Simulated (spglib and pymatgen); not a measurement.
HfGa2: one structure

A powder of HfGa2 is tetragonal.

Simulated powder pattern, Cu Kα1, λ = 1.54056 Å (kinematic, ideal powder, no thermal factors, no anomalous dispersion; the 18 strongest lines at most, above 1 %, up to 2θ = 90°):

```tsv
2θ (°)	I/Imax (%)
22.33	17
28.15	4.3
28.28	3.8
32.19	6.3
33.25	10
38.08	100
39.00	4.9
42.79	15
44.98	33
50.77	4.3
52.09	3.6
57.07	4.8
59.27	3.6
63.82	18
65.50	11
75.24	8.0
78.35	24
81.45	9.1
```

### Question
Assign Miller indices and find the cell.

### Answer
Centring I, a = 4.0276 Å, b = 4.0276 Å, c = 25.3385 Å, α = 90.00°, β = 90.00°, γ = 90.00°. Lines: 22.33° (101), 28.15° (008), 28.28° (105), 32.19° (112), 33.25° (107), 38.08° (116), 39.00° (109), 42.79° (0 0 12), 44.98° (200), 50.77° (211), 52.09° (1 0 13), 57.07° (217), 59.27° (1 0 15), 63.82° (2 0 12), 65.50° (220), 75.24° (1 1 18), 78.35° (316), 81.45° (2 2 12). The structure behind the pattern has space group I4₁/amd, origin choice 1 (No. 141); the lines alone need not fix it.

The structure is the DFT-relaxed one (GGA, GGA+U or r2SCAN) of Materials Project entry mp-11440. Worked out with spglib and pymatgen to 0.01 Å.
